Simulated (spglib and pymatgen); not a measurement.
```yaml
crystal:
  lattice:
    - [3.10830, -4.75753, 0.00000]
    - [3.10830, 4.75753, 0.00000]
    - [0.00000, 0.00000, 6.87477]
  atoms:
    - { symbol: Na, position: [0.50000, 0.50000, 0.50000] }
    - { symbol: Na, position: [0.50000, 0.50000, 0.00000] }
    - { symbol: V, position: [0.86016, 0.13984, 0.25000] }
    - { symbol: V, position: [0.13984, 0.86016, 0.75000] }
    - { symbol: Cd, position: [0.17545, 0.82455, 0.25000] }
    - { symbol: Cd, position: [0.82455, 0.17545, 0.75000] }
    - { symbol: O, position: [0.80528, 0.74672, 0.75000] }
    - { symbol: O, position: [0.19472, 0.25328, 0.25000] }
    - { symbol: O, position: [0.74672, 0.80528, 0.25000] }
    - { symbol: O, position: [0.25328, 0.19472, 0.75000] }
    - { symbol: O, position: [0.24871, 0.75129, 0.95574] }
    - { symbol: O, position: [0.75129, 0.24871, 0.04426] }
    - { symbol: O, position: [0.75129, 0.24871, 0.45574] }
    - { symbol: O, position: [0.24871, 0.75129, 0.54426] }
```

### Question
Give it as an XYZ file.

### Answer

```xyz
14
Lattice="3.1083 -4.7575 0.0000 3.1083 4.7575 0.0000 0.0000 0.0000 6.8748" Properties=species:S:1:pos:R:3 pbc="T T T"
Na     3.1083     0.0000     3.4374
Na     3.1083     0.0000     0.0000
V      3.1083    -3.4269     1.7187
V      3.1083     3.4269     5.1561
Cd     3.1083     3.0881     1.7187
Cd     3.1083    -3.0881     5.1561
O      4.8241    -0.2786     5.1561
O      1.3925     0.2786     1.7187
O      4.8241     0.2786     1.7187
O      1.3925    -0.2786     5.1561
O      3.1083     2.3910     6.5705
O      3.1083    -2.3910     0.3043
O      3.1083    -2.3910     3.1331
O      3.1083     2.3910     3.7417
```

Coordinates from mp-560259 of the Materials Project (computed, not measured). Analysis: spglib and pymatgen, 0.01 Å.
